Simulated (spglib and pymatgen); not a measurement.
Ho: trigonal, a = 3.5680 Å, b = 3.5680 Å, c = 25.3789 Å, α = 90.00°, β = 90.00°, γ = 120.00°.

**Question.** Give the spacings of the planes (3 1 -2) and (-2 3 0) and the angle between them.

**Answer.** d(3 1 -2) = 0.855 Å, d(-2 3 0) = 1.168 Å, angle between normals 87.0°; both lie in the zone [6 4 11].

**Question.** Give the spacings of the planes (-1 1 2) and (0 3 -2) and the angle between them.

**Answer.** d(-1 1 2) = 3.002 Å, d(0 3 -2) = 1.027 Å, angle between normals 62.3°; both lie in the zone [-8 -2 -3].

**Question.** Give the spacings of the planes (221) and (012) and the angle between them.

**Answer.** d(221) = 0.891 Å, d(012) = 3.002 Å, angle between normals 31.9°; both lie in the zone [3 -4 2].

Structure: Materials Project mp-10659, relaxed with DFT. (spglib and pymatgen; tolerance 0.01 Å.)
